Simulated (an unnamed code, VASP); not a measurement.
# In5GaAs2P4 (InP/InGaAs (001) superlattice, 16 and 8 atomic planes, on InP): VASP beside the unnamed code, part 2 of 2

One calculation is typed for both programs; each brings its own data sets. How far apart do they land? Of the first pair: The structure shown is the start of the unnamed-code relaxation below; VASP solves that cell, so the two are compared at the walk's first step.

VASP 6.6.1 and the unnamed code.

So far. Step 3 (VASP: single point, PBE, start cell, pair 1): The run ends at a pressure of 0.34 GPa, with forces up to 1.5 eV/Å.

### Step 4. Comparison

Known differences besides the potentials themselves: the data sets hold 1024 valence electrons in the unnamed code (on its default PAW (the set named soft_2) files) and 864 in VASP; the cutoff is 420 eV in the unnamed code and 400 eV in VASP (PREC = Accurate, projectors in real space). Total energies have different zeros and are not compared.

Forces on 9 of the 96 atoms, those with the largest forces and the largest differences (eV/Å; atoms numbered as in POSCAR):

```
atom         unnamed x, y, z            VASP x, y, z
In23   -0.155, -0.385, 0.843   -0.155, -0.388, 0.856
As82    0.799, -0.890, 0.253    0.804, -0.890, 0.250
As84     1.138, 1.032, 0.104     1.133, 1.029, 0.100
As89  -0.803, -0.852, -0.117  -0.805, -0.856, -0.124
As90     0.144, 0.977, 0.531     0.136, 0.971, 0.522
As91   -0.708, -0.938, 0.042   -0.713, -0.933, 0.038
As93    -0.161, 1.107, 0.589    -0.159, 1.097, 0.585
As94    0.059, 0.443, -1.442    0.063, 0.448, -1.440
As96    -0.122, 0.015, 1.295    -0.130, 0.017, 1.283
```

The forces differ by 3.0 meV/Å r.m.s., which is 0.9 % of the r.m.s. force of 0.336 eV/Å (both taken over all components).

### Step 5. The unnamed code: relaxation, PBE

This run makes the geometry at which the two programs are then compared. The cell compared in this pair holds 2531.94 Å³, against 2543.42 Å³ for the pair before.

The structure compared here is the end of the unnamed-code relaxation.

This is the run of step 2 again, met here at its other cell.

### Step 6. VASP: single point, PBE, cell relaxed in part, pair 2

The same cell, functional, mesh and smearing now go to VASP, with its own data sets.

INCAR

```
SYSTEM = In5GaAs2P4
PREC = Accurate
ENCUT = 500
EDIFF = 1E-06
NELM = 120
ISMEAR = -1
SIGMA = 0.025
LREAL = Auto
ALGO = Normal
GGA = PE
NBANDS = 504
LORBIT = 11
LWAVE = .FALSE.
LCHARG = .FALSE.
ISIF = 2
LASPH = .TRUE.
GGA_COMPAT = .FALSE.
EFERMI = MIDGAP
KPAR = 4
```

POSCAR

```
In5GaAs2P4
1.0
    8.4287100000      0.0000000000      0.0000000000
    0.0000000000      8.4287100000      0.0000000000
    0.0000000000      0.0000000000     35.6395320000
In P Ga As
40 32 8 16
Direct
    0.0024800000      0.9964900000      0.0008300000
    0.2501900000      0.2510000000      0.0833600000
    0.2501700000      0.7490800000      0.0847400000
    0.4972400000      0.9967900000      0.0008000000
    0.9995200000      0.0010900000      0.1667300000
    0.2502700000      0.2499200000      0.2501300000
    0.2502400000      0.7503900000      0.2500000000
    0.5009300000      0.0011000000      0.1667700000
    0.0002100000      0.0000900000      0.3334700000
    0.2501900000      0.2500000000      0.4167300000
    0.2501700000      0.7503200000      0.4166000000
    0.5002100000      0.0001000000      0.3334000000
    0.0010600000      0.9994400000      0.5007800000
    0.2505100000      0.2513000000      0.5833200000
    0.2503800000      0.7489700000      0.5846200000
    0.4994400000      0.9993900000      0.4998300000
    0.2501000000      0.2449600000      0.7486300000
    0.2501300000      0.7546800000      0.7473700000
    0.5032600000      0.0022500000      0.6633300000
    0.4977200000      0.5041400000      0.9996000000
    0.7500800000      0.7495500000      0.0834500000
    0.7501200000      0.2511500000      0.0829200000
    0.0025100000      0.5037400000      0.9995600000
    0.5009800000      0.4996000000      0.1670900000
    0.7501900000      0.7503900000      0.2501900000
    0.7502800000      0.2498600000      0.2503700000
    0.9995100000      0.4997300000      0.1670500000
    0.5002800000      0.5000800000      0.3335200000
    0.7503600000      0.7504600000      0.4167200000
    0.7503300000      0.2500700000      0.4170200000
[... 60 atom lines left out ...]
    0.9895300000      0.2406600000      0.7910100000
    0.2625700000      0.4984600000      0.7047500000
    0.7487000000      0.5105500000      0.8771000000
    0.0008700000      0.7532100000      0.9536100000
    0.0119600000      0.2473500000      0.9568000000
    0.2508300000      0.4968600000      0.8783900000
```

KPOINTS

```
Automatic mesh
0
Gamma
2 2 1
0 0 0
```

Potentials, in the order of the species: In_d, P, Ga_d and As (PBE family, release 64).

The run is started by

```console
mpirun -np 8 vasp_std
```

Numbers of over 12 decimals in the logs are rounded to 6 here.

Output:

```text
[banner, memory and clock lines left out]
running    8 mpi-ranks, on    1 nodes
[...]
[... a notice as in an earlier step ...]

 LDA part: xc-table for (Slater+PW92), standard interpolation
 POSCAR, INCAR and KPOINTS ok, starting setup
[...]
entering main loop
       N       E                     dE             d eps       ncg     rms          rms(c)
DAV:   1     0.106723902899E+05    0.10672E+05   -0.34282E+05  4032   0.197E+03
DAV:   2     0.201473893660E+04   -0.86577E+04   -0.84869E+04  4032   0.566E+02
DAV:   3    -0.899903610143E+02   -0.21047E+04   -0.19715E+04  4648   0.256E+02
DAV:   4    -0.387570329044E+03   -0.29758E+03   -0.28654E+03  5096   0.839E+01
[...]
DAV:  17    -0.394572292690E+03    0.15014E-05   -0.27502E-05  5352   0.242E-02    0.172E-02
DAV:  18    -0.394572293854E+03   -0.11638E-05   -0.12819E-05  5648   0.960E-03    0.144E-02
DAV:  19    -0.394572294676E+03   -0.82224E-06   -0.15369E-06  2544   0.466E-03
   1 F= -.39457229E+03 E0= -.39456642E+03  d E =-.117480E-01
```

From OUTCAR (step 6):

```text
  FREE ENERGIE OF THE ION-ELECTRON SYSTEM (eV)
  ---------------------------------------------------
  free  energy   TOTEN  =      -394.5722946764 eV

  energy  without entropy=     -394.5605466552  energy(sigma->0) =     -394.56642067
```

The run ends at a pressure of 0.30 GPa, with forces up to 0.055 eV/Å.

### Step 7. Side by side

What differs besides the data sets and the points named for the pairs above, as far as they apply: the data sets hold 1024 valence electrons in the unnamed code (on its default PAW (the set named soft_2) files) and 864 in VASP; the cutoff is 420 eV in the unnamed code and 500 eV in VASP (PREC = Accurate, projectors in real space). Total energies have different zeros and are not compared.

Both answers:

```csv
quantity,unnamed code,VASP,difference
pressure (GPa),0.30,0.30,0.00
gap on the k mesh (eV),0.109,0.107,+0.002
```

The largest component of a force difference here is 15 meV/Å. A gap on the mesh is an upper bound, since the band edges may lie between its points.

### Step 8. Outcome

| Quantity | Value |
| --- | --- |
| r.m.s. force difference (single point, PBE, start cell, pair 1) | 0.91 % of the r.m.s. force |
| difference in gap on the k mesh (single point, PBE, cell relaxed in part, pair 2) | 0.0023 eV |

**Reading.** The r.m.s. force difference is 0.91 % of the r.m.s. force (single point, PBE, start cell, pair 1), within the 3 % picked in this series as the mark of a large difference. The data sets hold unlike numbers of valence electrons (1024 in the unnamed code and 864 in VASP), so part of the differences may come from the potentials. How closely two codes agree says nothing of how well the functional describes the real material.

[Lines on the potential files, build, host, timing and source positions are cut from VASP's logs without a mark.]

[Logs are printed without paths, hosts, clocks, repeated set-up lines and the standing remarks that a program may print on its own settings, such as how far it seeks lower states.]

[Hosts, paths, dates, database ids (printed as entryN), source tags and the programs' standing remarks are cut or masked in the printed files.]

[VASP runs that did not converge can be left out without a line of their own.]
